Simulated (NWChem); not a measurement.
System meant: CH$_{6}$BFSi; SMILES CB(F)[SiH3]

NWChem input:

```
start job
memory heap 200 mb stack 900 mb global 1100 mb
geometry units angstroms noautosym nocenter noautoz
  B      0.076026    -0.553861    -0.039171
  F      1.298004    -1.078120    -0.120601
  C     -1.155821    -1.509600     0.048031
  H     -1.805840    -1.342479    -0.829684
  H     -1.780363    -1.252870     0.920894
  H     -0.884942    -2.574936     0.093220
  Si    -0.036425     1.492093    -0.041138
  H     -1.452719     1.978786    -0.050364
  H      0.661927     2.064183    -1.237113
  H      0.632738     2.046423     1.180694
end
basis spherical
  B library def2-svp
  F library def2-svp
  C library def2-svp
  H library def2-svp
  Si library def2-svp
end
dft
  xc m06-2x
  iterations 150
end
property
  shielding
end
task dft property
```

End of the output:

```
 Vector   23  Occ=0.000000D+00  E= 9.382965D-02
              MO Center= -7.9D-01, -8.3D-02, -1.4D-02, r^2= 7.1D+00
   Bfn.  Coefficient  Atom+Function         Bfn.  Coefficient  Atom+Function
  ----- ------------  ---------------      ----- ------------  ---------------
    31      2.021531   3 C  s                44     -0.920472   4 H  s
    69      0.895845   7 Si py               49     -0.891034   5 H  s
     8      0.707123   1 B  py               77     -0.608242   8 H  s
    60      0.561749   7 Si s                87     -0.389765  10 H  s
    54     -0.371756   6 H  s                82     -0.333174   9 H  s

 center of mass
 --------------
 x =   0.14770172 y =  -0.05032790 z =  -0.08000062

 moments of inertia (a.u.)
 ------------------
         508.232156130033           2.505691283785          12.868740931398
           2.505691283785         223.754035756164           1.732381066168
          12.868740931398           1.732381066168         698.138851136660

     Multipole analysis of the density
     ---------------------------------

     L   x y z        total         alpha         beta         nuclear
     -   - - -        -----         -----         ----         -------
     0   0 0 0     -0.000000    -20.000000    -20.000000     40.000000

     1   1 0 0     -0.458479     -0.217987     -0.217987     -0.022505
     1   0 1 0     -0.251360     -0.388753     -0.388753      0.526145
     1   0 0 1      0.022419      1.420343      1.420343     -2.818267

     2   2 0 0    -25.794407    -72.514528    -72.514528    119.234650
     2   1 1 0      1.291850     -5.823055     -5.823055     12.937960
     2   1 0 1      0.168910      3.580983      3.580983     -6.993056
     2   0 2 0    -26.246387   -154.543679   -154.543679    282.840971
     2   0 1 1     -0.035692      0.933419      0.933419     -1.902529
     2   0 0 2    -23.993711    -20.296442    -20.296442     16.599173

          -----------------------------------------
          Chemical Shielding Tensors (GIAO, in ppm)
          -----------------------------------------

 ------------------------------------------------------------------------
  xm06: d2 not coded                    0
 ------------------------------------------------------------------------
 ------------------------------------------------------------------------
  current input line :
    29: task dft property
 ------------------------------------------------------------------------
 ------------------------------------------------------------------------
 This error has not yet been assigned to a category
 ------------------------------------------------------------------------
 For more information see the NWChem manual at https://nwchemgit.github.io

0: xm06: d2 not coded:Received an Error in Communication
```

Problem. Find the fault in this run and fix the input.

Solution. The run crashed. Cause: this functional's second derivatives, which shieldings need, aren't coded here; the fix takes a hybrid GGA instead. This input runs:
```
start job
memory heap 200 mb stack 900 mb global 1100 mb
geometry units angstroms noautosym nocenter noautoz
  B      0.076026    -0.553861    -0.039171
  F      1.298004    -1.078120    -0.120601
  C     -1.155821    -1.509600     0.048031
  H     -1.805840    -1.342479    -0.829684
  H     -1.780363    -1.252870     0.920894
  H     -0.884942    -2.574936     0.093220
  Si    -0.036425     1.492093    -0.041138
  H     -1.452719     1.978786    -0.050364
  H      0.661927     2.064183    -1.237113
  H      0.632738     2.046423     1.180694
end
basis spherical
  * library def2-svp
end
dft
  xc pbe0
  iterations 150
end
property
  shielding
end
task dft property
```
It converges to -455.42092 Ha (PBE0/def2-SVP, GIAO).
